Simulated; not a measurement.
A self-consistent single point of a (100) slab of SnSe (cut from a parent of space group no. 62; 8 atoms in the cell) with the unnamed code.

Computed with PBE (plane waves, PAW; the unnamed code).

```yaml
crystal:
  lattice:
    - [4.11387, 0.00000, 0.00000]
    - [0.00000, 4.68681, 0.00000]
    - [0.00000, 0.00000, 22.86659]
  atoms:
    - { symbol: Sn, position: [0.75000, 0.37655, 0.56042] }
    - { symbol: Sn, position: [0.25000, 0.62345, 0.43958] }
    - { symbol: Sn, position: [0.25000, 0.87655, 0.69388] }
    - { symbol: Sn, position: [0.75000, 0.12345, 0.30612] }
    - { symbol: Se, position: [0.25000, 0.50918, 0.32126] }
    - { symbol: Se, position: [0.75000, 0.49082, 0.67874] }
    - { symbol: Se, position: [0.75000, 0.00918, 0.42445] }
    - { symbol: Se, position: [0.25000, 0.99082, 0.57555] }
```

Reference input (self-consistent single point, DFT, PBE, plane waves, default PAW files): basis.ecutwfc = 420 eV; kpoints.mp_grid.grid = 4 3 1; hamiltonian.xc = pbe; hamiltonian.pseudopotentials = {kind: paw} (the program's default PAW files); scf.occupations.method = fermi_dirac; scf.occupations.width = 0.05 eV. This run's input differs from it in these lines:

Input for the unnamed code:
```diff
@@ -18,3 +18,3 @@
 kpoints:
-  mp_grid: { grid: [4, 3, 1] }
+  mp_grid: { grid: [11, 10, 1] }
 hamiltonian:
```

Output (repeated stretches shortened):

```
SCF iter   1: F=—  HF=-45976.402363 eV  |F-HF|=—  |Δ(HF+E_count)|=         —  Δρ=1.37e-3  dr2=3.97e-2  ethr=1.77e-3  ⟨swp⟩=7.8  Hψ=10659  notcnv=0  defer=20
all-band conjugate gradients solve this SCF's bands
preconditioner: auto → Resta (q_TF=auto, 2.196 Å⁻¹)
SCF iter   2: F=—  HF=-45976.402078 eV  |F-HF|=—  |Δ(HF+E_count)|=   2.85e-4  Δρ=9.79e-4  dr2=4.50e-2  ethr=3.31e-5  ⟨swp⟩=2.5  Hψ=4395  notcnv=0  defer=136
   [... lines left out ...]
SCF iter   4: F=—  HF=-45976.397195 eV  |F-HF|=—  |Δ(HF+E_count)|=   1.17e-4  Δρ=1.89e-4  dr2=1.49e-4  ethr=1.78e-6  ⟨swp⟩=2.0  Hψ=2858  notcnv=0  defer=136
SCF iter   5: F=—  HF=-45976.397368 eV  |F-HF|=—  |Δ(HF+E_count)|=   1.74e-4  Δρ=6.26e-5  dr2=1.57e-5  ethr=1.24e-7  ⟨swp⟩=2.8  Hψ=3893  notcnv=0  defer=136
SCF iter   6: F=—  HF=-45976.397472 eV  |F-HF|=—  |Δ(HF+E_count)|=   1.04e-4  Δρ=1.60e-5  dr2=1.25e-6  ethr=1.30e-8  ⟨swp⟩=3.0  Hψ=4762  notcnv=0  defer=136
SCF iter   7: F=-45976.397473 eV  HF=-45976.397473 eV  |F-HF|=1.15e-7  |Δ(HF+E_count)|=   1.12e-6  Δρ=3.87e-6  dr2=6.06e-8  ethr=8.33e-11  ⟨swp⟩=10.8  Hψ=14903  notcnv=0
SCF 1 converged in 7 iterations: F = -45976.397473 eV  dr2 = 6.06e-8
Free energy (F): -45976.397473 eV
Internal energy: -45976.397472 eV  (E = F + TS)
E sigma→0 (E₀):  -45976.397472 eV
Entropy (-TS):   -0.000001 eV (-0.000 meV/atom)
Fermi energy:    2.491960 eV
--- Forces (eV/Å), atoms counted from 1 ---
  atom   1  Sn     0.00000000     0.22601281    -0.13456183
  atom   2  Sn     0.00000000    -0.22601281     0.13456183
  atom   3  Sn     0.00000000     0.23968133    -0.02032522
  atom   4  Sn     0.00000000    -0.23968133     0.02032522
  atom   5  Se     0.00000000     0.22544949    -0.16051093
  atom   6  Se     0.00000000    -0.22544949     0.16051093
  atom   7  Se     0.00000000     0.24085655     0.00648050
  atom   8  Se     0.00000000    -0.24085655    -0.00648050
--- Stress (GPa, compression-positive) ---
        0.850666       0.000000       0.000000
        0.000000       0.665805       0.027101
        0.000000       0.027101       0.268108
  P = ⅓ Tr σ = 0.5949 GPa (5.949 kbar)
  The stress holds the Pulay correction. Without it, at fixed plane waves, as pw.x and ABINIT print it: P = 0.5818 GPa
```

The run converged in 7 iterations. Against the reference run the free energy goes up by 1.2 meV/atom, the largest force goes from 0.313 to 0.277 eV/Å and the gap on the mesh goes from 1.304 to 1.107 eV.

The starting cell comes from a database of computed structures (which also holds hypothetical and non-ambient phases and stackings), without a prior relaxation at this level. The slab is cut from that crystal, and its faces are unrelaxed. Its lattice was rescaled by up to half a per cent. Spin polarisation is off, though cut faces can carry moments; a gap of a slab can lie between surface states.

Cost on one core of a shared machine: roughly 50 s.
